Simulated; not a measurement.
# A worked fit of the energy against the cutoff, with one run withheld: SrO (I4mm, 2 atoms in the cell)

```
SrO
1.0
    0.00000     2.56710     2.56710
    2.56710     0.00000     2.56710
    2.56710     2.56710     0.00000
Sr O
1 1
Direct
  0.00974   0.00974   0.99026
  0.50000   0.50000   0.50000
```

Computed with PBEsol, PAW files made with PBE (plane waves).

Base settings: basis.ecutwfc = 420 eV; kpoints.mp_grid.grid = 8 8 8; hamiltonian.xc = pbesol; hamiltonian.pseudopotentials = {kind: paw} (the program's default PAW files); scf.occupations.method = fermi_dirac; scf.occupations.width = 0.05 eV.

The last step of the ladder, which sets the zero, is basis.ecutwfc = 1010 eV.

The starting cell has typed, rounded lattice constants, without a prior relaxation at this level. Its lattice was rescaled by up to half a per cent. One atom was moved a little off its site on purpose.

An empirical form for the window shown: the miss falls exponentially with the largest wave vector, which goes as √cutoff: ln(ΔF) = a + b·√cutoff.

```
basis.ecutwfc  √cutoff (√eV)  F less the last step's (meV/atom)  ln of it
-------------  -------------  ---------------------------------  --------
230 eV                15.166                            1265.07     7.143
250 eV                15.811                                  ?         ?
295 eV                17.176                             191.93     5.257
335 eV                18.303                              54.74     4.003
380 eV                19.494                              11.16     2.412
```

### Question
Fit the line to the 4 rows given and predict the withheld one.

### Answer
Means: x̄ = 17.535, ȳ = 4.7037. Σ(x − x̄)(y − ȳ) = -11.00 and Σ(x − x̄)² = 10.17, so b = -1.082 and a = ȳ − b·x̄ = 23.677; ΔF halves for each 0.64 in √cutoff. The largest residual of the fitted rows is 0.17. At x = 15.811 the line gives 6.569, that is 713 meV/atom. The run gave 712.52 meV/atom, a miss of 0.48 meV/atom (0 %). The table is a window of a longer ladder. The rows were chosen because the form fits them, the withheld one included, so this shows the method and is no test of the form.

Left out of this page: 10 runs of the series outside the window shown, repeating another row's setting, or not comparable.

Keys are those of the program.
